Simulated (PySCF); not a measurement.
Gas-phase reaction: 3 AlO + AlH3 + 3 AlF2 ⇌ 3 AlF2OH + 4 Al

Computed with PySCF (xtb for GFN2) and rigid-rotor harmonic-oscillator thermochemistry at 1 bar. † marks an energy on the PBE0/def2-TZVP geometry and frequencies; other levels use their own. 6-31G* has spherical d functions here. Open shells (unrestricted): AlO (multiplicity 2), AlF2 (multiplicity 2), Al (multiplicity 2); the rest are closed-shell singlets. GFN2 has no spin-polarisation term. Spin-orbit splitting is ignored; it lowers the true energy and changes the entropy of Al. B3LYP is the form with VWN-RPA correlation. AlH3, AlF2OH: computed as isolated molecules; such fragments, hydroxides, amides, oligomers or adducts are transient or little studied in the gas.

```tsv
level	ΔH°(298 K), kJ
B3LYP/6-31G*	-454
B3LYP/def2-TZVP†	-461
GFN2-xTB	___
PBE/def2-SVP	-413
PBE/def2-TZVP†	-390
r2SCAN/def2-TZVP†	___
LDA/def2-TZVP†	___
ωB97M-V/def2-TZVP†	___
ωB97X-V/def2-TZVP†	-525
```

Task: Fill in the missing entries.

Result: 
- GFN2-xTB, ΔH°(298 K), kJ: 614
- r2SCAN/def2-TZVP†, ΔH°(298 K), kJ: -413
- LDA/def2-TZVP†, ΔH°(298 K), kJ: -434
- ωB97M-V/def2-TZVP†, ΔH°(298 K), kJ: -536
